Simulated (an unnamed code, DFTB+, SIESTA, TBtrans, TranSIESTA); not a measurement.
# Transport through 1,4-butanediamine between two Ag chains, part 2 of 5

A study of how the conductance of 1,4-butanediamine between two Ag chains changes with the level of theory. The current runs along the third cell vector; the first and last atoms are layers of the leads.

SIESTA 5.4.2, TranSIESTA 5.4.2, TBtrans 5.4.2, the unnamed code and DFTB+ 25.1; PBE, numerical atomic orbitals (DZP), PseudoDojo norm-conserving files converted to PSML; other levels are named step by step (the session's first sound run).

So far. Step 2 (One principal layer of the lead): SIESTA lists orbital radii in bohr. The longest on the lead's atoms, 6.90 bohr, is 3.65 Å, so two such orbitals overlap up to 7.30 Å; the nearest atoms of layers two apart are 10.64 Å apart. The projectors of the pseudopotentials let the Hamiltonian reach a little farther than the overlap.

## 3. The junction at zero bias, case PBE, DZP

This step: PBE, numerical atomic orbitals (DZP), PseudoDojo norm-conserving files converted to PSML; open system by non-equilibrium Green functions (TranSIESTA 5.4.2).

Now the junction itself. A periodic cycle gives a start, then the density is found from Green functions with open boundaries, summed on a complex contour that starts below the deepest valence shell.

Input file DEV.fdf:

```
SystemLabel DEV
NumberOfAtoms 28
NumberOfSpecies 4
%block ChemicalSpeciesLabel
  1 47 Ag
  2 7 N
  3 1 H
  4 6 C
%endblock ChemicalSpeciesLabel
LatticeConstant 1.0 Ang
%block LatticeVectors
  9.000000 0.000000 0.000000
  0.000000 9.000000 0.000000
  0.000000 0.000000 34.098185
%endblock LatticeVectors
AtomicCoordinatesFormat Ang
%block AtomicCoordinatesAndAtomicSpecies
  4.500000 4.500000 1.330000 1
  4.500000 4.500000 3.990000 1
  4.500000 4.500000 6.650000 1
  4.500000 4.500000 9.310000 1
  4.500000 4.500000 11.970000 1
  3.913378 4.500007 13.986401 2
  3.300716 5.313760 14.029403 3
  3.300720 3.686252 14.029415 3
  5.459204 5.382352 15.078444 3
  5.459208 3.617684 15.078455 3
  4.812521 4.500017 15.134247 4
  4.028906 4.500023 16.446028 4
  3.378621 5.382795 16.490574 3
  3.378616 3.617256 16.490579 3
  5.621381 3.617253 17.607608 3
  5.621382 5.382791 17.607610 3
  4.971094 4.500022 17.652158 4
  4.187480 4.500022 18.963939 4
  3.540789 3.617691 19.019733 3
  3.540799 5.382359 19.019740 3
  5.699284 3.686258 20.068770 3
  5.699282 5.313767 20.068785 3
  5.086622 4.500011 20.111784 2
  4.500000 4.500000 22.128185 1
  4.500000 4.500000 24.788185 1
  4.500000 4.500000 27.448185 1
  4.500000 4.500000 30.108185 1
  4.500000 4.500000 32.768185 1
%endblock AtomicCoordinatesAndAtomicSpecies
XC.Functional GGA
XC.Authors PBE
PAO.BasisSize DZP
PAO.EnergyShift 0.01 Ry
PAO.SplitNorm 0.15
Mesh.Cutoff 300 Ry
ElectronicTemperature 300 K
Spin non-polarized
MaxSCFIterations 200
SCF.MustConverge true
SCF.DM.Tolerance 0.002
SCF.H.Tolerance 0.03 eV
TS.SCF.DM.Tolerance 0.0001
TS.SCF.H.Tolerance 2.205e-04 Ry
SCF.Mixer.Method Pulay
SCF.Mixer.Weight 0.1
SCF.Mixer.History 10
WriteMullikenPop 1
%block kgrid.MonkhorstPack
  1 0 0 0.0
  0 1 0 0.0
  0 0 5 0.0
%endblock kgrid.MonkhorstPack
%block TS.Elecs
  Left
  Right
%endblock TS.Elecs
%block TS.Elec.Left
  HS ELEC.TSHS
  chemical-potential Left
  semi-inf-direction -A3
  electrode-position 1
  bulk true
  Eta 0.0001 eV
  Out-of-core true
  tbt.Out-of-core false
%endblock TS.Elec.Left
%block TS.Elec.Right
  HS ELEC.TSHS
  chemical-potential Right
  semi-inf-direction +A3
  electrode-position end -1
  bulk true
  Eta 0.0001 eV
  Out-of-core true
  tbt.Out-of-core false
%endblock TS.Elec.Right
%block TS.ChemPots
  Left
  Right
%endblock TS.ChemPots
%block TS.ChemPot.Left
  mu V/2
  contour.eq
    begin
      C-Left
      T-Left
    end
%endblock TS.ChemPot.Left
%block TS.Contour.C-Left
  part circle
  from -110.0 eV + V/2 to -10 kT + V/2
  points 40
  method g-legendre
%endblock TS.Contour.C-Left
%block TS.Contour.T-Left
  part tail
  from prev to inf
  points 10
  method g-fermi
%endblock TS.Contour.T-Left
%block TS.ChemPot.Right
  mu -V/2
  contour.eq
    begin
      C-Right
      T-Right
    end
%endblock TS.ChemPot.Right
%block TS.Contour.C-Right
  part circle
  from -110.0 eV - V/2 to -10 kT - V/2
  points 40
  method g-legendre
%endblock TS.Contour.C-Right
%block TS.Contour.T-Right
  part tail
  from prev to inf
  points 10
  method g-fermi
%endblock TS.Contour.T-Right
TS.Elecs.Neglect.Principal true
TS.Contours.Eq.Pole 2.5 eV
%block TS.Contours.nEq
  neq
%endblock TS.Contours.nEq
%block TS.Contour.nEq.neq
  part line
  from -|V|/2 - 5 kT to |V|/2 + 5 kT
  delta 0.02 eV
  method mid-rule
%endblock TS.Contour.nEq.neq
Diag.ParallelOverK true
SaveElectrostaticPotential true
DM.UseSaveDM true
SolutionMethod transiesta
TS.Voltage 0 eV
TS.SCF.dQ.Converge false
TS.Contours.nEq.Eta 0.005 eV
```

Command:

```sh
$ OMP_NUM_THREADS=1 siesta DEV.fdf > dzp.scf0.out
```

The log of the run:

```text
[set-up: chosen lines alone; mixer, timer, moment and ruler lines and repeats of a warning are left out throughout]
                           *  WELCOME TO SIESTA  *
reinit: Reading from file DEV.fdf
reinit: System Label: DEV
Semicore shell(s) with  8 electrons included in the valence for Ag
# WARNING: This information might be incomplete!
siesta: System type = chain
initatomlists: Number of atoms, orbitals, and projectors:     28   328   288
redata: Spin configuration                          = none
redata: Mesh Cutoff                                 =   300.0000 Ry
redata: Max. number of SCF Iter                     =      200
Total number of electrons:   228.000000
siesta: k-grid: Number of k-points = 3
ts: Voltage                                         =    0.0000 Volts
ts: Electronic temperature                          =  300.000000 K
ts: Solution method                                 =    BTD
ts:           >> Electrodes <<
ts: >> Left
ts:   Semi-infinite direction for electrode         = negative wrt. E3
ts:   Chemical shift                                =    0.000000 eV
ts:   Electronic temperature                        =  300.000000 K
ts:   Bulk H, S in electrode region                 =    T
ts: >> Right
ts:   Semi-infinite direction for electrode         = positive wrt. E3
ts:   Chemical shift                                =    0.000000 eV
ts:   Electronic temperature                        =  300.000000 K
ts:   Bulk H, S in electrode region                 =    T
ts:            >> Residual contour <<
ts:    Number of poles                              =   16
ts:          >> Equilibrium contour <<
 Left principal cell is perfect!
 Right principal cell is perfect!
Attempting to read DM, EDM from TSDE file... Failed...
Attempting to read DM from file... Failed...
transiesta: Initialization run using siesta
InitMesh: MESH = 96 x 96 x 360 = 3317760
InitMesh: Mesh cutoff (required, used) =   300.000   308.067 Ry
[...]
iscf     Eharris(eV)        E_KS(eV)     FreeEng(eV)     dDmax    Ef(eV) dHmax(eV)
   scf:    1   -43431.158095   -43511.138030   -43511.213294  1.903787 -2.156240 17.234034
   scf:    2   -43567.345306   -43543.789211   -43543.789341  1.046162 -2.969972 16.199563
   scf:    3   -43556.096791   -43550.473313   -43550.473356  0.239765 -3.353065  9.372139
   scf:    4   -43561.633396   -43557.483179   -43557.483224  0.386619 -3.970090  2.858604
   scf:    5   -43559.044517   -43558.398896   -43558.398948  0.110963 -4.056470  1.107718
   scf:    6   -43558.452365   -43558.426291   -43558.426344  0.005392 -4.052998  1.047466
   scf:    7   -43558.679844   -43558.627409   -43558.627495  0.063745 -4.127148  0.912923
   scf:    8   -43558.648476   -43558.646125   -43558.646206  0.017831 -4.158958  0.078777
   scf:    9   -43558.641854   -43558.645331   -43558.645413  0.009117 -4.149348  0.313823
   scf:   10   -43558.648404   -43558.648288   -43558.648368  0.007500 -4.165881  0.051563
   scf:   11   -43558.648199   -43558.648386   -43558.648466  0.003564 -4.170156  0.047777
   scf:   12   -43558.648504   -43558.648453   -43558.648533  0.001727 -4.170296  0.031934
   scf:   13   -43558.648492   -43558.648505   -43558.648585  0.001481 -4.173397  0.015817
SCF Convergence by DM+H criterion
max |DM_out - DM_in|         :     0.0014809745
max |H_out - H_in|      (eV) :     0.0158170199
SCF cycle converged after 13 iterations
[...]
*  WELCOME TO TRANSIESTA  *
[...]
transiesta: Charge distribution, target =    228.00000
Total charge                  [Q]  :    228.00000
Device                        [D]  :    113.64126
Left                          [E1] :    56.70084
Left                 / device [C1] :     0.28692
Right                         [E2] :    56.70082
Right                / device [C2] :     0.28692
Other                         [O]  :      0.38324
Excess charge                [dQ]  :  8.52651E-13
ts-q:         D        E1        C1        E2        C2         dQ
ts-q:   113.686    56.701     0.313    56.701     0.313  0.959E-01
[...]
iscf     Eharris(eV)        E_KS(eV)     FreeEng(eV)     dDmax    Ef(eV) dHmax(eV)
ts-scf:    1   -51955.958966   -51954.217539   -51954.217539  0.048129 -4.173397  0.433327
ts-q:   113.682    56.701     0.305    56.701     0.305  0.767E-01
ts-scf:    2   -51953.652649   -51953.945903   -51953.945903  0.008915 -4.173397  0.288345
ts-q:   113.671    56.701     0.295    56.701     0.295  0.461E-01
ts-scf:    3   -51953.183485   -51953.581293   -51953.581293  0.009111 -4.173397  0.105828
ts-q:   113.661    56.701     0.292    56.701     0.292  0.309E-01
ts-scf:    4   -51953.248231   -51953.422577   -51953.422577  0.003301 -4.173397  0.033389
ts-q:   113.661    56.701     0.291    56.701     0.291  0.274E-01
ts-scf:    5   -51953.236784   -51953.331476   -51953.331476  0.001498 -4.173397  0.004823
ts-q:   113.662    56.701     0.291    56.701     0.291  0.297E-01
ts-scf:    6   -51953.371191   -51953.350166   -51953.350166  0.001058 -4.173397  0.009888
ts-q:   113.661    56.701     0.291    56.701     0.291  0.281E-01
ts-scf:    7   -51953.299954   -51953.325891   -51953.325891  0.000449 -4.173397  0.002188
ts-q:   113.662    56.701     0.291    56.701     0.291  0.294E-01
ts-scf:    8   -51953.354230   -51953.339374   -51953.339374  0.000574 -4.173397  0.005456
ts-q:   113.662    56.701     0.291    56.701     0.291  0.290E-01
ts-scf:    9   -51953.326831   -51953.333299   -51953.333299  0.000132 -4.173397  0.002706
ts-q:   113.662    56.701     0.291    56.701     0.291  0.285E-01
ts-scf:   10   -51953.320291   -51953.327068   -51953.327068  0.000151 -4.173397  0.000564
ts-q:   113.662    56.701     0.291    56.701     0.291  0.285E-01
ts-scf:   11   -51953.324630   -51953.325845   -51953.325845  0.000080 -4.173397  0.000775
SCF Convergence by DM+H criterion
max |DM_out - DM_in|         :     0.0000799937
max |H_out - H_in|      (eV) :     0.0007746922
     Q(TS) - Q(dev)          :     0.0285062191
SCF cycle converged after 11 iterations
[...]
siesta: E_KS(eV) =           -43559.4248
[...]
Max    2.104011    constrained
[...]
Max    2.104011    constrained
[...]
transiesta: Charge distribution, target =    228.00000
Total charge                  [Q]  :    228.02851
Device                        [D]  :    113.66182
Left                          [E1] :    56.70084
Left                 / device [C1] :     0.29089
Right                         [E2] :    56.70082
Right                / device [C2] :     0.29090
Other                         [O]  :      0.38324
Excess charge                [dQ]  :  2.85062E-02
[...]
siesta: Final energy (eV):
siesta:  Band Struct. =   -6675.032145
siesta:       Kinetic =   15549.249321
siesta:       Hartree =   33999.218619
siesta:         Edftu =       0.000000
siesta:       Eso     =       0.000000
siesta:    Ext. field =       0.000000
siesta:         Exch. =   -6447.395743
siesta:         Corr. =    -376.680206
siesta:     Bulk bias =       0.000000
siesta:   Exch.-corr. =   -6824.075949
siesta:  Ion-electron =  -84352.330856
siesta:       Ion-ion =   -1931.485895
siesta:       Ekinion =       0.000000
siesta: D3 dispersion =       0.000000
siesta:         Total =  -43559.424761
ts:         E-dN  =       0.000000
ts:     Band Stru =   -3048.614734
ts:       Kinetic =    6829.982479
ts:      Ion-elec =  -84026.965100
ts:         Total =  -51953.325845
siesta:         Fermi =      -4.173397
siesta: Atomic forces (eV/Ang):
siesta:      1   -0.000526    0.000000   -0.173276
siesta:      2   -0.003145    0.000000    0.276044
siesta:      3    0.016358   -0.000000    0.119425
siesta:      4    0.018450   -0.000000   -0.010629
siesta:      5    0.408959   -0.000004   -2.104009
siesta:      6    0.109497    0.000013    0.279549
siesta:      7   -0.471672    0.570099    0.001637
siesta:      8   -0.471676   -0.570110    0.001644
siesta:      9    0.463700    0.563999   -0.125840
siesta:     10    0.463700   -0.563994   -0.125832
siesta:     11   -0.734374   -0.000006    0.423926
siesta:     12    1.060256    0.000024    0.121397
siesta:     13   -0.477132    0.582760   -0.020726
siesta:     14   -0.477153   -0.582783   -0.020727
siesta:     15    0.477152   -0.582793    0.020729
siesta:     16    0.477147    0.582775    0.020725
siesta:     17   -1.060262    0.000031   -0.121409
siesta:     18    0.734319   -0.000043   -0.423945
siesta:     19   -0.463684   -0.563971    0.125830
siesta:     20   -0.463688    0.563995    0.125840
siesta:     21    0.471651   -0.570083   -0.001650
siesta:     22    0.471644    0.570064   -0.001634
siesta:     23   -0.109421    0.000039   -0.279516
siesta:     24   -0.408960   -0.000007    2.104011
siesta:     25   -0.018450   -0.000000    0.010645
siesta:     26   -0.016358   -0.000000   -0.119405
siesta:     27    0.003145    0.000000   -0.276065
siesta:     28    0.000526    0.000000    0.173262
siesta: ----------------------------------------
siesta:    Tot    0.000000    0.000004    0.000001
[...]
WARNING: BASIS_ENTHALPY and BASIS_HARRIS_ENTHALPY files are deprecated. They will be removed in future releases.
[...]
Mulliken Atomic Populations:
Atom #   charge [q] valence [e]  Species
     1    -0.006246   19.006246  Ag
     2    -0.018069   19.018069  Ag
     3    -0.013590   19.013590  Ag
     4    -0.127732   19.127732  Ag
     5    -0.008161   19.008161  Ag
     6     0.303654    4.696346  N
     7    -0.100958    1.100958  H
     8    -0.100957    1.100957  H
     9    -0.156464    1.156464  H
    10    -0.156464    1.156464  H
    11     0.346679    3.653321  C
    12     0.390016    3.609984  C
    13    -0.182983    1.182983  H
    14    -0.182983    1.182983  H
    15    -0.182983    1.182983  H
    16    -0.182983    1.182983  H
    17     0.390016    3.609984  C
    18     0.346678    3.653322  C
    19    -0.156464    1.156464  H
    20    -0.156464    1.156464  H
    21    -0.100957    1.100957  H
    22    -0.100957    1.100957  H
    23     0.303654    4.696346  N
    24    -0.008163   19.008163  Ag
    25    -0.127739   19.127739  Ag
    26    -0.013580   19.013580  Ag
    27    -0.018069   19.018069  Ag
    28    -0.006237   19.006237  Ag
--------------------
 Total    -0.028506
[...]
dhscf: Vacuum level (max, mean) =    0.031648   -0.918284 eV
[...]
InitMesh               1       0.062       0.062     0.06
[...]
Job completed
Job completed
```

Numbers from this step:

```yaml
orbitals: 328
excess_charge_of_the_open_region: 0.0285 e
```

The open region is not held to a fixed charge; it ends 0.029 electron over neutrality, which is small. The largest force on an atom between the electrode layers and over 3 Å from them is 2.1 eV/Å, so this geometry lies well off its minimum at this level.

[end of part 2 of 5]

[Logs are printed without paths, hosts, clocks, repeated set-up lines and the standing remarks that a program may print on its own settings, such as how far it seeks lower states.]

[Hosts, paths, dates, database ids (printed as entryN), source tags and the programs' standing remarks are cut or masked in the printed files.]

[The hand estimate by Mott's formula is printed only where it lies within 25 % of the full integral.]
